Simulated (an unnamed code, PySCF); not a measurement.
This PySCF input computes a PBE0/def2-TZVPD energy:

```python
from pyscf import gto, scf, dft

mol = gto.M(
    atom='''
    Al    0.61554173   -0.06111989   -0.17309377
    F    -0.58758638    1.05964830   -0.74219183
    F    -0.30152945   -0.97136402    0.99221616
    ''',
    basis='def2-tzvpd',
    charge=-1,
    spin=0,
    verbose=4,
)

mf = dft.RKS(mol, xc='pbe0').density_fit(auxbasis='def2-universal-jkfit')
mf.grids.level = 3
mf.conv_tol = 1e-9
mf.max_cycle = 100
mf.max_memory = 1500
mf.kernel()
if not mf.converged:
    mf = mf.newton()
    mf.kernel(mf.make_rdm1())
mf.analyze()
```

**Question.** Write an input for the same energy in the unnamed code and say what it gives.

**Answer.** 
Input for the unnamed code:
```yaml
crystal:
  periodic: [false, false, false]
  atoms:
    - {symbol: Al, position_ang: [0.61554173, -0.06111989, -0.17309377]}
    - {symbol: F, position_ang: [-0.58758638, 1.05964830, -0.74219183]}
    - {symbol: F, position_ang: [-0.30152945, -0.97136402, 0.99221616]}
basis:
  gaussian:
    orbitals: def2-TZVPD
hamiltonian:
  xc: {name: PBE0}
total_charge: -1
output: {forces: true}
```
It gives -442.08857 Eh, and PySCF -442.08859 Eh, a difference of 0.02 mEh, from the treatment of integrals and grids.
